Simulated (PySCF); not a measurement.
CH4Cl2FNSi, SMILES C(F)[Si](Cl)(N)Cl. Geometry optimised at B3LYP-D3(BJ)/def2-SVP. The structure was generated by enumeration, and PubChem lists no compound with its InChIKey, so it may never have been made. The values are those of a single conformer.

Computed equilibrium geometry at B3LYP-D3(BJ)/def2-SVP (PySCF confirms it by a frequency run) as Cartesian coordinates in Å (one conformer of several):
```xyz
10

N     -1.3724    -1.1690    -0.7190
Si    -0.1819    -0.0797    -0.1750
Cl     0.0291     1.6483    -1.3288
Cl    -0.7218     0.4945     1.7335
C      1.5405    -0.8488    -0.2038
F      1.5772    -2.0116     0.5464
H     -2.3412    -1.0645    -0.4358
H     -1.2780    -1.6654    -1.5993
H      1.8318    -1.0739    -1.2473
H      2.2787    -0.1278     0.1904
```
Charge 0, spin multiplicity 1.
